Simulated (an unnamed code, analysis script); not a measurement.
## Free-standing square Fe monolayer, spacing 2.52 Å: spin spirals and exchange

Spirals are solved in the crystal's own cell at each q. What do they say of the order in a free-standing square Fe monolayer, spacing 2.52 Å?

Program: the unnamed code. Level of theory: PBE, PAW set soft_1. Results are calculated unless marked as measured.

Most raw output is cut from this account.

### Step 1. Starting point

The cell holds 1 atom: 1 Fe. Its edges and angles: a = 2.520 Å, b = 2.520 Å, c = 14.000 Å, α = 90.0°, β = 90.0°, γ = 90.0°. An idealised lattice of chosen spacing, in vacuum. Vacuum lies along c.

### Step 2. The collinear state

The work starts on two spin channels, which tell the size of the moments.

input.yaml reads:

```yaml
crystal:
  lattice:
    - [2.52, 0.0, 0.0]
    - [0.0, 2.52, 0.0]
    - [0.0, 0.0, 14.0]
  atoms:
    - { symbol: Fe, position: [0.0, 0.0, 0.5], spin: 2.8 }
magnetization:
  spin_polarized: true
kpoints:
  mp_grid: { grid: [9, 9, 1] }
hamiltonian:
  xc: pbe
  pseudopotentials: { kind: paw, paw: { folder: soft_1 } }
scf:
  occupations: { method: fermi_dirac, width: 0.05 }
  max_iter: 120
  convergence: { dr2_threshold: 1.0e-08 }
  lower_state_search: "off"
output:
  write_density: true
  write_potential: true
  elf: true
  volumetric_format: npy
```

Started as:

```bash
$ dft run input.yaml --threads 4 --pin off --max-ram 8192MiB --backend cpu --events-out ev --progress --plain --runs-dir out
```

Run time: 2 s. Hardware: 4 threads of Arm Neoverse V1, shared host; peak memory 0.3 GiB.

Spin moment in the atom's sphere by atom:

```tsv
atom	spin moment in the atom's sphere (μB)
Fe1	3.02
```

The run ends ferromagnetic, with a net moment of 3.11 μB a cell. With one Fe atom carrying the moment, parallel order of its images is forced by the cell, not found.

Spin density in the ca plane at fractional y = 0.000, with atoms of Fe within 0.2 Å of it.

Ten even steps from '0' (0.0 e/Å³) to '9' (5.5 e/Å³), each cell a mean:
```
0000000000000000001463000000000000000000
0000000000000000000110000000000000000000
0000000000000000000000000000000000000000
0000000000000000000000000000000000000000
0000000000000000000000000000000000000000
0000000000000000000000000000000000000000
0000000000000000001342000000000000000000
0000000000000000002794100000000000000000
```
Columns run along c (14.0 Å), rows up along a (2.5 Å). Atoms in or near the plane, at fractional coordinates: Fe at (0.50, 0.00).

Valence density in the ca plane at fractional y = 0.000, with atoms of Fe within 0.2 Å of it. It is the smooth field of the valence electrons, not physical close to the nuclei.

Values in e/Å³, 5 rows by 16 columns, each cell a mean:
```
 0  0  0  0  0  0  0  5  9  0  0  0  0  0  0  0
 0  0  0  0  0  0  0  1  1  0  0  0  0  0  0  0
 0  0  0  0  0  0  0  0  0  0  0  0  0  0  0  0
 0  0  0  0  0  0  0  2  2  0  0  0  0  0  0  0
 0  0  0  0  0  0  0  8 14  0  0  0  0  0  0  0
```
Columns run along c (14.0 Å), rows up along a (2.5 Å). Atoms in or near the plane, at fractional coordinates: Fe at (0.50, 0.00).

ELF in the ca plane at fractional y = 0.000, with atoms of Fe within 0.2 Å of it. It is the smooth field of the valence electrons, not physical close to the nuclei.

Ten even steps from '0' (0.00) to '9' (0.89), each cell a mean:
```
0000000000000000113785211000000000000000
0000000000000001112443211100000000000000
0000000000000001222222222100000000000000
0000000000000012333323332100000000000000
0000000000000001332222332100000000000000
0000000000000001222333221100000000000000
0000000000000001113675211000000000000000
0000000000000000114896211000000000000000
```
Columns run along c (14.0 Å), rows up along a (2.5 Å). Atoms in or near the plane, at fractional coordinates: Fe at (0.50, 0.00).

### Step 3. Mesh refined

Levels at the Fermi energy are partly filled, so moments and energy differences can hang on the k-mesh, and the state is solved again on a denser one.

input.yaml, the sections that differ from step 2:

```yaml
crystal:
  lattice:
    - [2.52, 0.0, 0.0]
    - [0.0, 2.52, 0.0]
    - [0.0, 0.0, 14.0]
  atoms:
    - { symbol: Fe, position: [0.0, 0.0, 0.5], spin: 3.02 }
kpoints:
  mp_grid: { grid: [21, 21, 1] }
basis:
  ecutwfc: 420.0
checkpoint:
  read: start
  write: ck
  compress: false
  write_wavefunctions: false
  write_every: 100000
# magnetization, hamiltonian, scf: as in step 2
# output: removed
```

Run time: 2 s. Hardware: 4 threads; peak memory 0.4 GiB; 7 s of CPU time.

Spin moment in the atom's sphere by atom:

```tsv
atom	spin moment in the atom's sphere (μB)
Fe1	2.99
```

The run ends ferromagnetic, with a net moment of 3.08 μB a cell, against 3.11 μB on the first mesh.

Each spiral starts from these moments, tilted 90° from the rotation axis z (a flat spiral); sizes are free, while the program holds flat spirals in their plane. Spin–orbit coupling is switched off, so the energy does not depend on how the axis lies in the crystal. The folder named start holds the saved collinear state, from which each run begins.

The runs on spinors take the mesh 20×20×1.

### Step 4. q = (0, 0, 0)

The reference is the same input at q = 0, so that basis and exchange-correlation form match those at other q. Every q is chosen so that q/2 is a mesh vector: every spiral then samples the k-points of q = 0, and much mesh noise cancels.

input.yaml, the sections that differ from step 3:

```yaml
crystal:
  lattice:
    - [2.52, 0.0, 0.0]
    - [0.0, 2.52, 0.0]
    - [0.0, 0.0, 14.0]
  atoms:
    - { symbol: Fe, position: [0.0, 0.0, 0.5], spin: 2.99, spin_axis: [1.0, 0.0, 0.0] }
kpoints:
  mp_grid: { grid: [20, 20, 1] }
magnetization:
  noncollinear: true
  spin_spiral: { q: [0.0, 0.0, 0.0] }
checkpoint:
  read: start
# hamiltonian, scf, basis: as in step 3
```

Started as:

```bash
$ dft run input.yaml --threads 1 --pin off --max-ram 2048MiB --backend cpu --events-out ev --progress --plain --runs-dir out
```

Wall time 24 s (1 thread); peak memory 0.51 GiB.

The largest moment is 3.00 μB, against 2.99 μB in the collinear run.

### Step 5. q = (0, 0.1, 0)

Only q changes. The cell stays that of the crystal, since the generalised Bloch theorem carries the rotation from cell to cell.

input.yaml: that of step 4 with these lines changed.

```diff
@@ -21,3 +21,3 @@
   noncollinear: true
-  spin_spiral: { q: [0.0, 0.0, 0.0] }
+  spin_spiral: { q: [0.0, 0.1, 0.0] }
 checkpoint:
```

It took 73 s on 1 thread; peak memory 0.69 GiB.

The energy of the cell lies 3.38 meV above that at q = 0, and the largest moment is 2.97 μB against 3.00 μB.

### Step 6. q = (0, 0.2, 0)

input.yaml: that of step 5 with these lines changed.

```diff
@@ -21,3 +21,3 @@
   noncollinear: true
-  spin_spiral: { q: [0.0, 0.1, 0.0] }
+  spin_spiral: { q: [0.0, 0.2, 0.0] }
 checkpoint:
```

Run time: 64 s. Hardware: 1 thread; peak memory 0.69 GiB.

The energy of the cell lies 19.5 meV above that at q = 0, and the largest moment is 2.92 μB against 3.00 μB.

### Step 7. q = (0.2, 0.2, 0)

input.yaml: that of step 6 with these lines changed.

```diff
@@ -21,3 +21,3 @@
   noncollinear: true
-  spin_spiral: { q: [0.0, 0.2, 0.0] }
+  spin_spiral: { q: [0.2, 0.2, 0.0] }
 checkpoint:
```

Run time: 62 s. Hardware: 1 thread; peak memory 0.67 GiB.

The energy of the cell lies 48.5 meV above that at q = 0, and the largest moment is 2.88 μB against 3.00 μB.

### Step 8. q = (0.5, 0.5, 0)

input.yaml: that of step 7 with these lines changed.

```diff
@@ -21,3 +21,3 @@
   noncollinear: true
-  spin_spiral: { q: [0.2, 0.2, 0.0] }
+  spin_spiral: { q: [0.5, 0.5, 0.0] }
 checkpoint:
```

The job ended after 76 s (1 thread; peak memory 0.7 GiB).

The energy of the cell lies 313 meV above that at q = 0, and the largest moment is 2.76 μB against 3.00 μB.

8 more runs differ from these in the same keys alone and are tabled below.

### Step 9. The spirals together

```tsv
q (reciprocal lattice)	path length (1/Å)	E(q) − E(0) (meV a magnetic atom)	|m| Fe no. 1 (μB)
(0, 0, 0)	0.000	0.00	3.00
(0, 0.1, 0)	0.249	3.38	2.97
(0, 0.2, 0)	0.499	19.46	2.92
(0, 0.4, 0)	0.997	142.17	2.83
(0, 0.5, 0)	1.247	179.22	2.82
(0.1, 0.5, 0)	1.496	187.94	2.81
(0.2, 0.5, 0)	1.745	211.17	2.79
(0.4, 0.5, 0)	2.244	291.04	2.77
(0.5, 0.5, 0)	2.493	312.78	2.76
(0.4, 0.4, 0)	2.846	263.26	2.78
(0.3, 0.3, 0)	3.199	146.91	2.82
(0.2, 0.2, 0)	3.551	48.54	2.88
(0.1, 0.1, 0)	3.904	8.07	2.95
(0, 0, 0)	4.256	0.00	3.00
```

### Step 10. Fit by Heisenberg shells

For rigid moments E(q) is a sum of cosines over neighbour shells, so a fit gives the couplings, and from them an ordering temperature.

E = −Σ J e·e over ordered pairs (each pair twice, J > 0 for parallel moments) is fitted to 12 points (copies by symmetry counted).

The fitted shells:

```tsv
pair	distance (Å)	neighbours a magnetic atom	J (meV)
Fe-Fe	2.52	4	41.3
Fe-Fe	3.564	4	2.815
Fe-Fe	5.04	4	-9.649
Fe-Fe	5.635	8	-1.861
Fe-Fe	7.128	4	0.4279
Fe-Fe	7.56	4	1.595
Fe-Fe	7.969	8	0.0089
```

Numbers from this step:

```
r.m.s. miss of the fit             : 0.5826 meV
ordering temperature, mean field   : 1015 K
wavevector of the mean-field order : 0, 0, 0 reciprocal lattice
```

### Step 11. Summary of results

```
lowest point of the path : q = 0
highest point            : 313 meV a magnetic atom
J of the nearest shell   : 41.3 meV
mean-field temperature   : 1015 K
```

What this shows: No spiral that was run lies below the ferromagnetic state at q = 0, and winding the moments costs up to 313 meV a magnetic atom. The moments change by at most 8 % from their size at q = 0, a modest change. The fit misses by 0.19 % of the energy range, so the shells describe the path well, though few points can't fix distant couplings. In a sheet or chain isotropic couplings alone give no order above 0 K (Mermin and Wagner), so the mean-field number is only an energy scale. The temperatures are those of classical unit spins, and mean field runs high. The 13 spiral runs took 20 min of wall time, added up. Energies are free energies at a smearing of 0.05 eV, and with partly filled levels differences shift, at times strongly, as the smearing goes to zero. The cell was taken as built, with atoms unrelaxed. In doubt: the program's search for lower states was switched off, so a lower magnetic state than those reached may exist.

[Logs and program files are shortened in this print: banners, set-up blocks, solver, clock and traceback lines can be left out without a mark of their own.]

[Logs are printed without paths, hosts, clocks, repeated set-up lines and the standing remarks that a program may print on its own settings, such as how far it seeks lower states.]

[Hosts, paths, dates, database ids (printed as entryN), source tags and the programs' standing remarks are cut or masked in the printed files.]
